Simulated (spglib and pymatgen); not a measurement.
```cif
data_Al2Ge2Sr
_chemical_formula_sum 'Sr1 Al2 Ge2'
_space_group_name_H-M_alt 'P-3m1'
_space_group_IT_number 164
_space_group_name_Hall '-P 3 2"'
_cell_length_a 4.22796
_cell_length_b 4.22796
_cell_length_c 7.47074
_cell_angle_alpha 90.000
_cell_angle_beta 90.000
_cell_angle_gamma 120.000
loop_
_atom_site_label
_atom_site_type_symbol
_atom_site_symmetry_multiplicity
_atom_site_Wyckoff_symbol
_atom_site_fract_x
_atom_site_fract_y
_atom_site_fract_z
_atom_site_occupancy
Sr1 Sr 1 a 0.00000 0.00000 0.00000 1
Al1 Al 2 d 0.66667 0.33333 0.37612 1
Ge1 Ge 2 d 0.33333 0.66667 0.27405 1
```

Decompose the zone-centre vibrations into irreducible representations and say which are IR or Raman active.

Point group -3m, 5 atoms in the primitive cell, 15 modes. Γ = 2A1g + 2Eg + 3A2u + 3Eu. Acoustic: A2u + Eu. IR active: 2A2u + 2Eu. Raman active: 2A1g + 2Eg. Silent: none. (Labels as in phonopy's character tables, standard setting.)

Structure: Materials Project mp-1070483, relaxed with DFT. By spglib and pymatgen, symprec 0.01 Å.
